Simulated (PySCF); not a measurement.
Gas-phase reaction: 6 GaCl + O₃ = 3 Ga₂O + 3 Cl₂

Energies from PySCF (xtb for GFN2), thermal terms from the rigid-rotor harmonic-oscillator model, ideal gas at 1 bar. † marks an energy on the PBE0/def2-TZVP geometry and frequencies; other levels use their own. CCSD(T) freezes the core. All species are closed-shell singlets. Ga: all electrons, no relativistic terms. CCSD(T) isn't extrapolated to the basis-set limit; its ΔH°(298 K) is 30.9 kJ in def2-SVP and -21.2 kJ in def2-TZVPP. The harmonic model lacks anharmonicity and excited electronic states, which grow with temperature; levels with a mode under 35 cm⁻¹ are left out. Strong static correlation: O₃. Soft modes under 120 cm⁻¹ make the harmonic entropy rough for Ga₂O. Warning, large T1 diagnostic: O₃ (CCSD(T)/def2-SVP†, CCSD(T)/def2-TZVPP†).

| level | ΔE electronic, kJ | ΔH°(298 K), kJ | ΔS°(298 K), J/K | ΔG°(1800 K), kJ |
|---|---|---|---|---|
| CCSD(T)/def2-SVP† | 29 | 31 | -149 | 268 |
| CCSD(T)/def2-TZVPP† | -23 | -21 | -149 | 216 |
| GFN2-xTB | -221 | -222 | -173 | 52 |
| HF/def2-TZVP† | -55 | -53 | -149 | 184 |
| PBE0/def2-SVP† | 87 | 89 | -149 | 326 |
| PBE0/def2-TZVP | 20 | 22 | -149 | 259 |
| r2SCAN/def2-TZVP† | 25 | 27 | -149 | 264 |
| ωB97X-V/def2-TZVP† | -18 | -16 | -149 | 221 |
ΔH° is lowest at GFN2-xTB and highest at PBE0/def2-SVP†. No reference value is set beside these.
